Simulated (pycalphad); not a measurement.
An equivalent pycalphad script:

```python
from pycalphad import Database, equilibrium, calculate, variables as v
import numpy as np
db = Database('COST507.tdb')
comps = ['CU', 'NI', 'VA']
phases = ['FCC_A1', 'LIQUID']
eq = equilibrium(db, comps, phases, {v.X('NI'): 0.01, v.T: np.arange(1950, 499, -40), v.P: 101325, v.N: 1}, output=['HM', 'SM'])
```

Source of the numbers: pycalphad with the COST 507 light-alloy database (1999); pressure 1 atm. These are 1990s assessments: newer ones move some temperatures and phases. Amounts are mole fractions of atoms. Diffusion is slow at the low end, where real alloys seldom reach equilibrium.

Results at three of the temperatures:

```
T = 1150.00 K, P = 101325 Pa, N = 1 mol of atoms
G = -56819 J/mol, H = 23265 J/mol, S = 69.64 J/(mol K)  (SER reference)
chemical potentials (J/mol): Cu -56501, Ni -88259
phase             fraction      x(Cu)      x(Ni)
FCC_A1              1.0000     0.9900     0.0100
```

```
T = 1070.00 K, P = 101325 Pa, N = 1 mol of atoms
G = -51331 J/mol, H = 20944 J/mol, S = 67.55 J/(mol K)  (SER reference)
chemical potentials (J/mol): Cu -51042, Ni -79946
phase             fraction      x(Cu)      x(Ni)
FCC_A1              1.0000     0.9900     0.0100
```

```
T = 510.00 K, P = 101325 Pa, N = 1 mol of atoms
G = -18597 J/mol, H = 5469 J/mol, S = 47.19 J/(mol K)  (SER reference)
chemical potentials (J/mol): Cu -18503, Ni -27960
phase             fraction      x(Cu)      x(Ni)
FCC_A1              1.0000     0.9900     0.0100
```

Changes of the phase set, refined by bisection:

```csv
T (°C),phases above,phases below
1090.8,LIQUID,FCC_A1 + LIQUID
1088.6,FCC_A1 + LIQUID,FCC_A1
```

FCC_A1 is fcc.
